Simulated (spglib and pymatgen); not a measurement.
The cell below is in an arbitrary setting: basis, origin, orientation and order of atoms are not standard.

```
CELL_PARAMETERS angstrom
     11.00288    -2.93675    -2.67599
     12.34422    -4.25894     6.75396
     -4.46272    -2.97239    -4.47420
ATOMIC_POSITIONS crystal
  Br 0.21839 0.10959 0.49986
  Br 0.93149 0.85979 0.17526
  Br 0.95189 0.87959 0.72626
  Br 0.66499 0.62979 0.40166
  O  0.54839 0.06379 0.91916
  O  0.20999 0.14669 0.07756
  O  0.92759 0.19499 0.18106
  O  0.29009 0.35299 0.89526
  O  0.67339 0.59269 0.82396
  O  0.31309 0.79719 0.73166
  O  0.72629 0.29079 0.52956
  O  0.44479 0.42249 0.34256
  O  0.95579 0.54439 0.72046
  O  0.57029 0.94219 0.16986
  O  0.82809 0.68659 0.26766
  O  0.05529 0.05279 0.63386
  O  0.43859 0.31689 0.55896
  O  0.59329 0.38639 0.00626
  O  0.33499 0.67559 0.98236
  O  0.15709 0.44859 0.37196
  Tm 0.04419 0.99759 0.24426
  Tm 0.60509 0.47299 0.43186
  Tm 0.27829 0.26639 0.46966
  Tm 0.83919 0.74179 0.65726
  W  0.75819 0.68689 0.99396
  W  0.35599 0.32989 0.14386
  W  0.52739 0.40949 0.75766
  W  0.12519 0.05249 0.90756
```

Determine the space group and list the independent atoms.

Triclinic, point group -1, Pearson symbol aP28; the primitive cell holds 28 atoms. Sites, in one of the equivalent choices of origin:

Space group P-1 (No. 2); a = 6.9835 Å, b = 7.2626 Å, c = 10.9365 Å, α = 102.91°, β = 108.22°, γ = 95.12°

```
atom  site  symmetry       x       y       z
----  ----  --------  ------  ------  ------
Tm      2i         1  0.6656  0.1025  0.7304
Tm      2i         1  0.6222  0.3366  0.2333
W       2i         1  0.2740  0.1835  0.8663
W       2i         1  0.2329  0.4143  0.3745
Br      2i         1  0.2656  0.0102  0.5201
Br      2i         1  0.8092  0.2767  0.0166
O       2i         1  0.3498  0.2683  0.0453
O       2i         1  0.0000  0.1136  0.7967
O       2i         1  0.6466  0.6286  0.2011
O       2i         1  0.5950  0.0141  0.1888
O       2i         1  0.0388  0.6516  0.6683
O       2i         1  0.2743  0.6067  0.3008
O       2i         1  0.3390  0.5031  0.5559
O       2i         1  0.3423  0.2154  0.2943
```

The structure is the DFT-relaxed one (GGA, GGA+U or r2SCAN) of Materials Project entry mp-1192455. Analysis: spglib and pymatgen, 0.01 Å.
